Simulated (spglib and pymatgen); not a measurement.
Dy$_{3}$Ga$_{9}$Pt$_{2}$ structure problem

An unreduced description of a crystal follows.

```xyz
14
Lattice="-4.2535 0.0000 0.0000 2.1268 -4.9237 -6.2011 0.0000 0.0000 12.4022" Properties=species:S:1:pos:R:3 pbc="T T T"
Dy     1.2706    -4.0810    -2.1177
Dy     1.2706    -4.0810     6.4605
Dy     1.2706    -4.0810     2.6363
Ga    -0.8562    -4.0810     0.2593
Ga    -0.8562    -1.9395     1.9582
Ga    -0.8562    -2.8065     8.4198
Ga    -0.8562    -2.8065     4.5011
Ga    -0.8562    -1.9395    -1.4395
Ga    -2.9829    -1.2989     8.1593
Ga    -2.9829    -1.2989     4.7616
Ga    -2.9829    -0.4319     2.2186
Ga    -2.9829    -0.4319    10.7023
Pt    -0.8562    -1.1116     6.4605
Pt    -2.9829    -2.1268     0.2593
```

What is the symmetry of this crystal? Give space group, standard cell and sites.

Orthorhombic, point group mmm, Pearson symbol oI28; the primitive cell holds 14 atoms. Sites, in one of the equivalent choices of origin:

Space group Immm (No. 71); a = 4.2535 Å, b = 9.8473 Å, c = 12.4022 Å, α = β = γ = 90.00°

```
atom  site  symmetry       x       y       z
----  ----  --------  ------  ------  ------
Dy      2a       mmm  0.0000  0.0000  0.0000
Dy      4i       mm2  0.0000  0.0000  0.3083
Ga      2d       mmm  0.0000  0.5000  0.0000
Ga      8l       m..  0.0000  0.3706  0.3420
Ga      8l       m..  0.0000  0.2825  0.1370
Pt      4h       m2m  0.0000  0.1985  0.5000
```

Structure: Materials Project mp-1104450, relaxed with DFT. Analysis: spglib and pymatgen, 0.01 Å.
